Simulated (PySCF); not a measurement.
Gas-phase reaction: 3 C3H8 = C5H8 (cyclic) + 4 CH4

Method: PySCF energies (xtb for GFN2) plus ideal-gas RRHO corrections (1 bar). The comparison is the NASA 1993 polynomial table, which mixes measured and estimated data. † marks an energy on the PBE0/def2-TZVP geometry and frequencies; other levels use their own. MP2 and CCSD(T) freeze the core. 6-31G* has spherical d functions here. All species are closed-shell singlets. B3LYP is the form with VWN-RPA correlation. MP2 isn't extrapolated to the basis-set limit; its ΔH°(298 K) is 72.7 kJ in def2-SVP and 56.2 kJ in def2-TZVPP. CCSD(T) isn't extrapolated to the basis-set limit. The harmonic model lacks anharmonicity and excited electronic states, which grow with temperature; levels with a mode under 35 cm⁻¹ are left out. Internal rotation in C3H8 is treated as a harmonic vibration of one conformer, which makes the entropy rough. The table's entry may be an old estimate for C5H8 (cyclic) (not checked at source).

```json
[
 {"level": "table", "ΔH°(298 K), kJ": "49.5", "minus table": "-", "ΔG°(1200 K), kJ": "-214.7"},
 {"level": "B3LYP/6-31G*", "ΔH°(298 K), kJ": "59.5", "minus table": "10.0", "ΔG°(1200 K), kJ": "-211.4"},
 {"level": "CCSD(T)/def2-SVP†", "ΔH°(298 K), kJ": "69.3", "minus table": "19.8", "ΔG°(1200 K), kJ": "-199.8"},
 {"level": "GFN2-xTB", "ΔH°(298 K), kJ": "83.1", "minus table": "33.6", "ΔG°(1200 K), kJ": "-187.9"},
 {"level": "M06-2X/def2-TZVP†", "ΔH°(298 K), kJ": "66.1", "minus table": "16.6", "ΔG°(1200 K), kJ": "-203.0"},
 {"level": "MP2/def2-SVP†", "ΔH°(298 K), kJ": "72.7", "minus table": "23.2", "ΔG°(1200 K), kJ": "-196.4"},
 {"level": "MP2/def2-TZVPP†", "ΔH°(298 K), kJ": "56.2", "minus table": "6.7", "ΔG°(1200 K), kJ": "-212.9"},
 {"level": "r2SCAN/def2-TZVP†", "ΔH°(298 K), kJ": "57.9", "minus table": "8.4", "ΔG°(1200 K), kJ": "-211.3"},
 {"level": "ωB97X-V/def2-TZVP†", "ΔH°(298 K), kJ": "70.1", "minus table": "20.6", "ΔG°(1200 K), kJ": "-199.0"}
]
```
